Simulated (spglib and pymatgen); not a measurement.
Space group I-4m2 (No. 119); a = 4.051 Å, b = 4.051 Å, c = 9.673 Å, α = 90.00°, β = 90.00°, γ = 90.00°

```
atom  site  symmetry       x       y       z
----  ----  --------  ------  ------  ------
Ce      2a      -4m2  0.0000  0.0000  0.0000
Si      4e      2mm.  0.0000  0.0000  0.3758
Cu      2d      -4m2  0.5000  0.0000  0.2500
Ni      2c      -4m2  0.0000  0.5000  0.2500
```

**Question.** Do the factor-group analysis of the Γ-point phonons.

**Answer.** Point group -42m, 5 atoms in the primitive cell, 15 modes. Γ = A1 + 4B2 + 5E. Acoustic: B2 + E. IR active: 3B2 + 4E. Raman active: A1 + 3B2 + 4E. Silent: none. (Labels as in phonopy's character tables, standard setting.)

Coordinates from mp-1226605 of the Materials Project (computed, not measured). Worked out with spglib and pymatgen to 0.01 Å.
